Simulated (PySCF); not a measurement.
C2H7BeN (SMILES [BeH][N](C)C), singlet, at a GFN2-xTB geometry (such geometries of metal compounds can be far from the true shape), atoms displaced at random by about 0.08 Å a coordinate; TPSS/STO-3G, gradient run with PySCF.

Input for PySCF:
```python
from pyscf import gto, scf, dft

mol = gto.M(
    atom='''
Be   -1.720927    0.180072   -0.277176
H    -3.102064    0.224059   -0.328535
N    -0.380834   -0.056017   -0.059431
C     0.618823    1.030223    0.425571
C     0.525596   -1.001528   -0.451385
H     1.144755    0.696258    1.430568
H     1.501187    1.285815   -0.403764
H    -0.068070    1.899178    0.661235
H     1.156115   -1.101545   -1.174774
H     1.075214   -1.570868    0.485222
H    -0.080210   -1.786424   -0.745552
''',
    basis='sto-3g',
    charge=0,
    spin=0,
    verbose=4,
)

mf = dft.RKS(mol)
mf.xc = 'tpss'
mf.kernel()
g = mf.nuc_grad_method()
g.grid_response = True
grad = g.kernel()
```

What does PySCF print? Leave out banner, timings and long lists.


```
PySCF version 2.14.0

[INPUT] verbose = 4
[INPUT] num. atoms = 11
[INPUT] num. electrons = 30
[INPUT] charge = 0
[INPUT] spin (= nelec alpha-beta = 2S) = 0
[INPUT] symmetry False subgroup None
[INPUT] Mole.unit = angstrom
[INPUT] Symbol           X                Y                Z      unit          X                Y                Z       unit  Magmom
[...]
nuclear repulsion = 106.778217489103
number of shells = 19
number of NR pGTOs = 81
number of NR cGTOs = 27
basis = sto-3g
ecp = {}

******** <class 'pyscf.dft.rks.RKS'> ********
method = RKS
initial guess = minao
damping factor = 0
level_shift factor = 0
DIIS = <class 'pyscf.scf.diis.CDIIS'>
diis_start_cycle = 1
diis_space = 8
diis_damp = 0
SCF conv_tol = 1e-09
SCF conv_tol_grad = None
SCF max_cycles = 50
direct_scf = True
direct_scf_tol = 1e-13
XC library pyscf.dft.libxc version 7.1.2
    S. Lehtola, C. Steigemann, M. J. T. Oliveira, and M. A. L. Marques,  SoftwareX 7, 1–5 (2018)
XC functionals = tpss
    J. Tao, J. P. Perdew, V. N. Staroverov, and G. E. Scuseria,  Phys. Rev. Lett. 91, 146401 (2003)
    J. P. Perdew, J. Tao, V. N. Staroverov, and G. E. Scuseria,  J. Chem. Phys. 120, 6898 (2004)
    J. Tao, J. P. Perdew, V. N. Staroverov, and G. E. Scuseria,  Phys. Rev. Lett. 91, 146401 (2003)
    J. P. Perdew, J. Tao, V. N. Staroverov, and G. E. Scuseria,  J. Chem. Phys. 120, 6898 (2004)
radial grids:
    Treutler-Ahlrichs [JCP 102, 346 (1995); DOI:10.1063/1.469408] (M4) radial grids

becke partition: Becke, JCP 88, 2547 (1988); DOI:10.1063/1.454033
pruning grids: <function nwchem_prune>
grids dens level: 3
symmetrized grids: False
atomic radii adjust function: <function treutler_atomic_radii_adjust>
small_rho_cutoff = 0
Set gradient conv threshold to 3.16228e-05
Initial guess from minao.
tot grids = 124520
init E= -148.174541559144
[...]
cycle= 1 E= -147.982641063865  delta_E= 0.192  |g|= 0.388  |ddm|= 4.09
[...]
cycle= 2 E= -147.869043195598  delta_E= 0.114  |g|= 0.739  |ddm|= 1.38
[...]
cycle= 3 E= -148.029464071393  delta_E= -0.16  |g|= 0.0331  |ddm|= 0.927
[...]
cycle= 4 E= -148.03011953677  delta_E= -0.000655  |g|= 0.0125  |ddm|= 0.0992
[...]
cycle= 5 E= -148.030175516869  delta_E= -5.6e-05  |g|= 0.00392  |ddm|= 0.0211
[...]
cycle= 6 E= -148.030180597086  delta_E= -5.08e-06  |g|= 0.000419  |ddm|= 0.00552
[...]
cycle= 7 E= -148.030180663588  delta_E= -6.65e-08  |g|= 4.75e-05  |ddm|= 0.000672
[...]
cycle= 8 E= -148.030180664612  delta_E= -1.02e-09  |g|= 8.89e-06  |ddm|= 0.000103
[...]
cycle= 9 E= -148.030180664644  delta_E= -3.25e-11  |g|= 1.15e-06  |ddm|= 1.69e-05
[...]
Extra cycle  E= -148.030180664644  delta_E= -2.56e-13  |g|= 1.24e-06  |ddm|= 3.42e-06
converged SCF energy = -148.030180664644

******** <class 'pyscf.grad.rks.Gradients'> for <class 'pyscf.dft.rks.RKS'> ********
unit = Eh/Bohr
grid_response = True
--------------- RKS gradients ---------------
         x                y                z
0 Be     0.1192942737    -0.0099134098     0.0086392216
1 H    -0.0280008577    -0.0021282717     0.0008991012
2 N    -0.0999548527    -0.1027466677    -0.0269056066
3 C    -0.0098230654    -0.0332359135    -0.0136975901
4 C     0.0223953481     0.1615834570    -0.1469389713
5 H     0.0194282806    -0.0081659646     0.0387730158
6 H     0.0551074224     0.0124159081    -0.0436506923
7 H    -0.0262224746    -0.0027167910     0.0030644344
8 H    -0.1153767713    -0.0412533042     0.1229675092
9 H     0.0196680586    -0.0393874479     0.0393468052
10 H     0.0434846383     0.0655484052     0.0175027729
----------------------------------------------
```
